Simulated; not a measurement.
Output of an unnamed-code run (abridged):

```
WARN basis.ecutwfc = 420 eV, the default
WARN dft: RAYON_NUM_THREADS=1 ignored (pool sized by the plan → 1); use --threads N
Pseudopotentials: kind: paw
Pseudopotential: La, paw, valence charge 11
Pseudopotential: Ti, paw, valence charge 12
Pseudopotential: O, paw, valence charge 6
Crystal: 44 atoms, lattice volume = 556.512 Å³
Basis set: ecut = 420 eV, 10855 PW (Γ)
Bands: 220, of which v1, the nominal top of the filled ones, is band 176 counted from 1 (175 counted from 0)
Symmetry: 1 space group operations
Space group: P1 (ITA 1), of the structure as read, at distance tolerance 8.2e-5 Å
k-points: 4 of 6 (time reversal used)
PAW frozen core: La, regenerated for the run's functional, and the local potential with it
PAW frozen core: Ti, regenerated for the run's functional, and the local potential with it
PAW frozen core: O, regenerated for the run's functional, and the local potential with it
Initial density: superposition of atomic densities (neutral atoms: chi_scale 0, normalization atom), corrected by the library's trained network
Initial wavefunctions: pseudopotential atomic-orbital guess
Eigensolver: davidson
Functional: x = slater, c = lda
SCF iter   1: F=—  HF=-83835.668579 eV  |F-HF|=—  |Δ(HF+E_count)|=         —  Δρ=1.98e-2  dr2=2.17e0  ethr=1.77e-3  ⟨swp⟩=4.0  Hψ=3358  notcnv=0
all-band conjugate gradients solve this SCF's bands
preconditioner: auto → Resta (q_TF=auto, 2.528 Å⁻¹)
SCF iter   2: F=—  HF=-83835.333120 eV  |F-HF|=—  |Δ(HF+E_count)|=   3.35e-1  Δρ=1.06e-2  dr2=5.63e-1  ethr=6.15e-4  ⟨swp⟩=2.0  Hψ=1532  notcnv=0  defer=152
SCF iter   3: F=—  HF=-83835.239115 eV  |F-HF|=—  |Δ(HF+E_count)|=   9.40e-2  Δρ=3.02e-3  dr2=3.77e-2  ethr=1.60e-4  ⟨swp⟩=2.0  Hψ=1088  notcnv=0  defer=152
SCF iter   4: F=—  HF=-83835.232589 eV  |F-HF|=—  |Δ(HF+E_count)|=   6.53e-3  Δρ=1.34e-3  dr2=9.19e-3  ethr=1.07e-5  ⟨swp⟩=2.0  Hψ=1382  notcnv=0  defer=152
SCF iter   5: F=—  HF=-83835.231243 eV  |F-HF|=—  |Δ(HF+E_count)|=   1.35e-3  Δρ=5.68e-4  dr2=1.83e-3  ethr=2.61e-6  ⟨swp⟩=2.0  Hψ=1400  notcnv=0  defer=152
SCF iter   6: F=—  HF=-83835.231005 eV  |F-HF|=—  |Δ(HF+E_count)|=   2.38e-4  Δρ=1.71e-4  dr2=2.07e-4  ethr=5.21e-7  ⟨swp⟩=2.0  Hψ=1393  notcnv=0  defer=152
SCF iter   7: F=—  HF=-83835.230964 eV  |F-HF|=—  |Δ(HF+E_count)|=   4.07e-5  Δρ=9.97e-5  dr2=6.64e-5  ethr=5.89e-8  ⟨swp⟩=2.0  Hψ=1337  notcnv=0  defer=152
SCF iter   8: F=—  HF=-83835.231051 eV  |F-HF|=—  |Δ(HF+E_count)|=   8.69e-5  Δρ=4.45e-5  dr2=1.24e-5  ethr=1.89e-8  ⟨swp⟩=2.0  Hψ=1209  notcnv=0  defer=149
SCF iter   9: F=—  HF=-83835.231050 eV  |F-HF|=—  |Δ(HF+E_count)|=   1.11e-6  Δρ=1.88e-5  dr2=2.30e-6  ethr=3.52e-9  ⟨swp⟩=2.0  Hψ=1364  notcnv=0  defer=149
SCF iter  10: F=—  HF=-83835.231050 eV  |F-HF|=—  |Δ(HF+E_count)|=   5.18e-8  Δρ=8.94e-6  dr2=5.33e-7  ethr=6.54e-10  ⟨swp⟩=2.0  Hψ=1391  notcnv=0  defer=149
SCF iter  11: F=—  HF=-83835.231050 eV  |F-HF|=—  |Δ(HF+E_count)|=   5.12e-8  Δρ=6.02e-6  dr2=2.24e-7  ethr=1.52e-10  ⟨swp⟩=2.0  Hψ=1100  notcnv=0  defer=149
SCF iter  12: F=-83835.231050 eV  HF=-83835.231050 eV  |F-HF|=4.57e-8  |Δ(HF+E_count)|=   1.20e-8  Δρ=3.02e-6  dr2=6.24e-8  ethr=2.84e-11  ⟨swp⟩=15.0  Hψ=5070  notcnv=0
SCF 1 converged in 12 iterations: F = -83835.231050 eV  dr2 = 6.24e-8
SCF converged after 12 iterations
Free energy (F): -83835.231050 eV
Harris-Foulkes:  -83835.231050 eV  (|F-HF|=4.57e-8)
Internal energy: -83835.231050 eV  (E = F + TS)
E sigma→0 (E₀):  -83835.231050 eV
Fermi energy:    10.898964 eV
--- Per-component energies (eV) ---
  E_band       = -1438.258802
  E_kinetic    = 8615.195117
  E_local      = -20309.015357  (includes V_loc(G=0)·N_el)
  E_nonlocal   = 2254.265273
  E_hartree    = 7856.269439
  E_xc         = -3932.098078
  E_vxc        = -4791.549724  (∫ρ·V_xc dr)
  E_paw        = -54050.442240  (= ΣΔE_a)
  E_vpaw       = -2919.759773  (= ΣTr[D̂ρ^β])
  E_aug_tail   = 0.070578  (compensation charges beyond the density's cutoff)
  E_ewald      = -24277.378917
  E_core_change = 7.903135  (= ΣΔE_core)
  E_smearing   = -0.000000  (= −TS)
  E_closure    = -0.000000  (closes the sum)
  Σ components = -83835.231050   (vs F -83835.231050, Δ=0.00e0)
--- Forces (eV/Å), atoms counted from 1 ---
  atom   1  La     0.00669555    -0.13344693     0.44562610
  atom   2  La     0.47016979     0.91054579    -0.77192314
  atom   3  La     0.69648236    -0.00137744    -0.47001385
  atom   4  La     0.36302166     0.72525064    -1.57763604
  atom   5  La    -2.29733203     0.38412966     0.42478284
  atom   6  La     0.49476632     0.30169178    -0.65872959
   [... 33 lines left out ...]
  atom  40  O      0.22948645     2.20779755    -0.67239675
  atom  41  O      3.02755124     0.19123949     0.05608992
  atom  42  O     -3.99801324     0.15761102     1.09628507
  atom  43  O     -0.77677086    -0.85331513    -0.10779504
  atom  44  O      1.27468747     0.14837414     0.32189471
  max |Σ_I F_I| component: 5.31e-5 eV/Å
--- Stress (GPa, compression-positive) ---
       -5.806915      -0.365057      -0.194964
       -0.365057      -3.546820      -0.170905
       -0.194964      -0.170905      -3.002014
  P = ⅓ Tr σ = -4.1186 GPa (-41.186 kbar)
  The stress holds the Pulay correction. Without it, at fixed plane waves, as pw.x and ABINIT print it: P = -4.9339 GPa
--- Band table (eV) ---
  k-point 0: bands = ["-46.5347", "-46.3618", "-46.3352", "-46.1223", "-45.7016", "-45.5768", "-45.3030", "-44.5892", "-23.1764", "-23.1672", "-23.1034", "-23.0597", "-22.9888", "-22.9345", "-22.8933", "-22.8758", "-22.8438", "-22.7888", "-22.7403", [...]
  k-point 1: bands = ["-46.5347", "-46.3618", "-46.3352", "-46.1223", "-45.7016", "-45.5768", "-45.3030", "-44.5892", "-23.1786", "-23.1670", "-23.1051", "-23.0600", "-22.9884", "-22.9346", "-22.8943", "-22.8758", "-22.8442", "-22.7911", "-22.7399", [...]
  k-point 2: bands = ["-46.5347", "-46.3618", "-46.3352", "-46.1223", "-45.7016", "-45.5768", "-45.3030", "-44.5892", "-23.1745", "-23.1624", "-23.1036", "-23.0596", "-22.9959", "-22.9344", "-22.8933", "-22.8751", "-22.8435", "-22.7887", "-22.7396", [...]
  k-point 3: bands = ["-46.5347", "-46.3618", "-46.3352", "-46.1223", "-45.7016", "-45.5768", "-45.3030", "-44.5892", "-23.1773", "-23.1618", "-23.1053", "-23.0600", "-22.9951", "-22.9346", "-22.8943", "-22.8751", "-22.8439", "-22.7910", "-22.7393", [...]
```

The structure:

```
CELL_PARAMETERS angstrom
      7.80000     0.00000     0.00000
      0.00000     5.54600     0.00000
     -1.94560     0.00000    12.86471
ATOMIC_POSITIONS crystal
  La 0.27996 0.74865 0.11417
  La 0.72119 0.23537 0.88787
  La 0.76701 0.74385 0.10227
  La 0.22526 0.22135 0.90778
  La 0.36948 0.18116 0.39215
  La 0.64209 0.69679 0.61598
  La 0.85937 0.15589 0.41482
  La 0.14487 0.64907 0.58419
  Ti 0.03519 0.22471 0.11993
  Ti 0.97832 0.75041 0.87286
  Ti 0.53274 0.24633 0.11360
  Ti 0.48067 0.74392 0.87538
  Ti 0.07441 0.70016 0.31312
  Ti 0.91742 0.21161 0.67070
  Ti 0.57449 0.71724 0.32645
  Ti 0.42118 0.19901 0.67786
  O  0.78935 0.18981 0.11515
  O  0.23194 0.71260 0.89024
  O  0.28590 0.30346 0.08841
  O  0.72046 0.82239 0.91223
  O  0.03355 0.99454 0.02282
  O  0.95556 0.46936 0.98080
  O  0.47825 0.97738 0.01671
  O  0.52781 0.47361 0.97178
  O  0.10617 0.01764 0.23225
  O  0.89019 0.54538 0.76742
  O  0.51740 0.04125 0.23453
  O  0.48513 0.54164 0.77504
  O  0.03924 0.55897 0.19565
  O  0.95368 0.04039 0.80526
  O  0.55328 0.55855 0.17781
  O  0.44375 0.03913 0.80784
  O  0.07808 0.45208 0.40584
  O  0.90852 0.96678 0.59027
  O  0.61667 0.41393 0.41074
  O  0.37274 0.92289 0.59734
  O  0.13131 0.92579 0.43648
  O  0.87901 0.40079 0.57341
  O  0.59209 0.92554 0.44645
  O  0.39670 0.37935 0.56479
  O  0.31397 0.67153 0.30529
  O  0.68878 0.15987 0.68380
  O  0.81740 0.80498 0.30056
  O  0.16944 0.28265 0.70199
```

Q: What input produced this log?

A: Other spellings and defaults could give the same log, and not every line can be read from it. The input that was run (DFT, LDA (PW92), plane waves, default PAW files made with PBE):

Input for the unnamed code:
```yaml
# La2Ti2O7
crystal:
  lattice:
    - [7.800000, 0.000000, 0.000000]
    - [0.000000, 5.546000, 0.000000]
    - [-1.945604, 0.000000, 12.864709]
  atoms:
    - { symbol: La, position: [0.279963, 0.748646, 0.114175] }
    - { symbol: La, position: [0.721186, 0.235366, 0.887868] }
    - { symbol: La, position: [0.767009, 0.743853, 0.102267] }
    - { symbol: La, position: [0.225260, 0.221347, 0.907779] }
    - { symbol: La, position: [0.369482, 0.181163, 0.392148] }
    - { symbol: La, position: [0.642089, 0.696793, 0.615976] }
    - { symbol: La, position: [0.859368, 0.155888, 0.414825] }
    - { symbol: La, position: [0.144867, 0.649070, 0.584188] }
    - { symbol: Ti, position: [0.035192, 0.224707, 0.119926] }
    - { symbol: Ti, position: [0.978323, 0.750412, 0.872864] }
    - { symbol: Ti, position: [0.532744, 0.246328, 0.113599] }
    - { symbol: Ti, position: [0.480672, 0.743919, 0.875375] }
    - { symbol: Ti, position: [0.074406, 0.700161, 0.313124] }
    - { symbol: Ti, position: [0.917418, 0.211613, 0.670705] }
    - { symbol: Ti, position: [0.574489, 0.717236, 0.326446] }
    - { symbol: Ti, position: [0.421178, 0.199014, 0.677859] }
    - { symbol: O, position: [0.789346, 0.189809, 0.115148] }
    - { symbol: O, position: [0.231938, 0.712600, 0.890244] }
    - { symbol: O, position: [0.285903, 0.303457, 0.088411] }
    - { symbol: O, position: [0.720457, 0.822388, 0.912232] }
    - { symbol: O, position: [0.033546, 0.994537, 0.022821] }
    - { symbol: O, position: [0.955556, 0.469356, 0.980801] }
    - { symbol: O, position: [0.478248, 0.977380, 0.016709] }
    - { symbol: O, position: [0.527806, 0.473613, 0.971775] }
    - { symbol: O, position: [0.106173, 0.017636, 0.232245] }
    - { symbol: O, position: [0.890188, 0.545383, 0.767424] }
    - { symbol: O, position: [0.517398, 0.041250, 0.234525] }
    - { symbol: O, position: [0.485133, 0.541642, 0.775045] }
    - { symbol: O, position: [0.039237, 0.558973, 0.195645] }
    - { symbol: O, position: [0.953681, 0.040389, 0.805259] }
    - { symbol: O, position: [0.553282, 0.558548, 0.177813] }
    - { symbol: O, position: [0.443754, 0.039129, 0.807837] }
    - { symbol: O, position: [0.078076, 0.452079, 0.405839] }
    - { symbol: O, position: [0.908516, 0.966775, 0.590266] }
    - { symbol: O, position: [0.616673, 0.413933, 0.410737] }
    - { symbol: O, position: [0.372742, 0.922889, 0.597338] }
    - { symbol: O, position: [0.131312, 0.925793, 0.436482] }
    - { symbol: O, position: [0.879010, 0.400793, 0.573410] }
    - { symbol: O, position: [0.592088, 0.925541, 0.446448] }
    - { symbol: O, position: [0.396697, 0.379348, 0.564787] }
    - { symbol: O, position: [0.313973, 0.671535, 0.305289] }
    - { symbol: O, position: [0.688777, 0.159872, 0.683797] }
    - { symbol: O, position: [0.817404, 0.804983, 0.300564] }
    - { symbol: O, position: [0.169439, 0.282652, 0.701986] }
kpoints:
  mp_grid: { grid: [2, 3, 1] }
hamiltonian:
  xc: lda
  pseudopotentials: { kind: paw }
scf:
  occupations: { method: gaussian, width: 0.2 }
output:
  forces: true
  eigenvalues: true
  stress: true
```

The starting cell comes from a database of published, mostly measured structures (it also holds non-ambient and calculated ones), without a prior relaxation at this level. Its atoms were displaced at random from the sites of space group no. 4. With a pressure of about -4 GPa the cell is away from its equilibrium volume at this level. Forces in this geometry exceed 1 eV/Å. The unnamed code's pressure includes its estimate of the finite-basis (Pulay) stress. Without the estimate this run gives -4.93 GPa.

The unnamed code is a program for electronic structure.
